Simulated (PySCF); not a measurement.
GeHF2Br, SMILES [F][GeH]([F])[Br]. The structure is a stationary point at PBE-D3(BJ)/def2-SVP. The structure was generated by enumeration, and PubChem lists no compound with its InChIKey, so it may never have been made.

Computed with PBE-D3(BJ)/def2-SVP (PySCF).

Harmonic wavenumbers (cm⁻¹): 149, 184, 237, 321, 671, 687, 703, 724, 2141. Rotational constants (GHz): 5.486, 1.567, 1.346; symmetry number 1.

Work out the zero-point energy and the ideal-gas rigid-rotor harmonic-oscillator thermochemistry at 298.15 K and 1 atm.

ZPE = ½ Σ hcν = ½ × 5816 cm⁻¹ = 34.79 kJ/mol. H − E(el) = 51.50 kJ/mol. Entropy in J/(mol K): translation 174.29, rotation 115.98, vibration 39.14, total 329.41. G − E(el) = -46.71 kJ/mol. Cp = 77.35 J/(mol K). Modes under 150 cm⁻¹ make the vibrational entropy uncertain.
